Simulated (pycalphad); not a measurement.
Source of the numbers: pycalphad with the COST 507 light-alloy database (1999); pressure 1 atm. The database dates from 1999; later assessments differ in places, in temperatures and in the compounds included. Kinetics are ignored, which matters at the lower temperatures.

Molar enthalpy of Al-37.15Ta (wt.%) in equilibrium (SER reference):

```
T (°C)  H (kJ/mol)              phases
------  ----------  ------------------
1577         52.50              LIQUID
1527         50.90              LIQUID
1477         47.74  LIQUID + AL3M_D022
1377         40.49  LIQUID + AL3M_D022
1277         35.73  LIQUID + AL3M_D022
1177         31.80  LIQUID + AL3M_D022
1077         28.24  LIQUID + AL3M_D022
977          24.88  LIQUID + AL3M_D022
877          21.63  LIQUID + AL3M_D022
777          18.43  LIQUID + AL3M_D022
677          15.24  LIQUID + AL3M_D022
627           6.38  FCC_A1 + AL3M_D022
577           4.77  FCC_A1 + AL3M_D022
477           1.70  FCC_A1 + AL3M_D022
377          -1.21  FCC_A1 + AL3M_D022
277          -4.01  FCC_A1 + AL3M_D022
```

Cooling from 1527 °C to 627 °C, across the freezing range, releases 44.5 kJ/mol, or 1130 J/g. The slope is 32 J/(mol K) in the liquid and 32 J/(mol K) just below the solidus, where it includes any heat of precipitation. Liquidus 1497 °C, solidus 661 °C. Changes were sought between steps of 50 K, so a narrower field can be missed.

Database names, with the compositions (at.%) that they take in these runs: AL3M_D022: Al 75 Ta 25. FCC_A1 is fcc.
